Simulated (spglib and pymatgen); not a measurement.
Space group P2₁/c (No. 14); a = 6.8788 Å, b = 7.3607 Å, c = 8.6774 Å, α = 90.00°, β = 127.12°, γ = 90.00°

| atom | site | symmetry | x | y | z |
|---|---|---|---|---|---|
| Sr | 4e | 1 | 0.1777 | 0.6561 | 0.2785 |
| Se | 4e | 1 | 0.3084 | 0.1647 | 0.1938 |
| O | 4e | 1 | 0.5902 | 0.2155 | 0.3768 |
| O | 4e | 1 | 0.3283 | 0.1110 | 0.0186 |
| O | 4e | 1 | 0.1915 | 0.0035 | 0.2475 |
| O | 4e | 1 | 0.1142 | 0.3374 | 0.1147 |

**Question.** List the spots of the zero-order Laue zone for the beam along [211].

**Answer.** one of each Friedel pair, out to 0.69 1/Å (kinematic intensities, thin crystal, no double diffraction; above 0.5 % of the strongest):

```tsv
hkl	g (1/Å)	d (Å)	I (%)
0 1 -1	0.198	5.041	8.2
1 -1 -1	0.202	4.952	1.8
1 0 -2	0.231	4.336	0.8
1 -2 0	0.327	3.056	1.4
1 1 -3	0.380	2.633	0.8
2 -1 -3	0.385	2.594	12
0 2 -2	0.397	2.521	5.8
2 -2 -2	0.404	2.476	0.5
1 -3 1	0.502	1.992	3.6
2 -3 -1	0.506	1.975	100
3 -2 -4	0.571	1.753	0.9
0 3 -3	0.595	1.680	10.0
2 1 -5	0.596	1.677	9.3
3 -3 -3	0.606	1.651	6.1
2 -4 0	0.654	1.528	7.9
1 -4 2	0.690	1.450	1.0
```

Coordinates from mp-4092 of the Materials Project (computed, not measured). Worked out with spglib and pymatgen to 0.01 Å.
